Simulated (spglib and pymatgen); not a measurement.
**Mn$_{6}$Zn$_{2}$CN: a form to analyse**

This cell was written in a non-standard basis with a shifted origin.

```cif
data_CMn6NZn2
_chemical_formula_sum 'C1 Mn6 N1 Zn2'
_space_group_name_H-M_alt 'P 1'
_space_group_IT_number 1
_cell_length_a 3.88003
_cell_length_b 5.48719
_cell_length_c 8.53631
_cell_angle_alpha 71.252
_cell_angle_beta 90.000
_cell_angle_gamma 135.000
loop_
_space_group_symop_operation_xyz
  'x, y, z'
loop_
_atom_site_label
_atom_site_type_symbol
_atom_site_fract_x
_atom_site_fract_y
_atom_site_fract_z
_atom_site_occupancy
C1 C 0.61873 0.80887 0.89271 1
Mn1 Mn 0.86995 0.06009 0.64149 1
Mn2 Mn 0.36751 0.55765 0.14393 1
Mn3 Mn 0.61873 0.80887 0.39271 1
Mn4 Mn 0.11873 0.30887 0.89271 1
Mn5 Mn 0.11873 0.80887 0.89271 1
Mn6 Mn 0.61873 0.30887 0.39271 1
N1 N 0.11873 0.30887 0.39271 1
Zn1 Zn 0.37023 0.06037 0.14121 1
Zn2 Zn 0.86723 0.55737 0.64421 1
```

### Question
Determine the space group and list the independent atoms.

### Answer
Tetragonal, point group 4/mmm, Pearson symbol tP10; the primitive cell holds 10 atoms. Sites, in one of the equivalent choices of origin:

Space group P4/mmm (No. 123); a = 3.8800 Å, b = 3.8800 Å, c = 7.6036 Å, α = 90.00°, β = 90.00°, γ = 90.00°

| atom | site | symmetry | x | y | z |
|---|---|---|---|---|---|
| Mn | 2g | 4mm | 0.0000 | 0.0000 | 0.2488 |
| Mn | 2f | mmm. | 0.0000 | 0.5000 | 0.0000 |
| Mn | 2e | mmm. | 0.0000 | 0.5000 | 0.5000 |
| Zn | 2h | 4mm | 0.5000 | 0.5000 | 0.2515 |
| C | 1b | 4/mmm | 0.0000 | 0.0000 | 0.5000 |
| N | 1a | 4/mmm | 0.0000 | 0.0000 | 0.0000 |

Structure: Materials Project mp-1221658, relaxed with DFT. (spglib and pymatgen; tolerance 0.01 Å.)
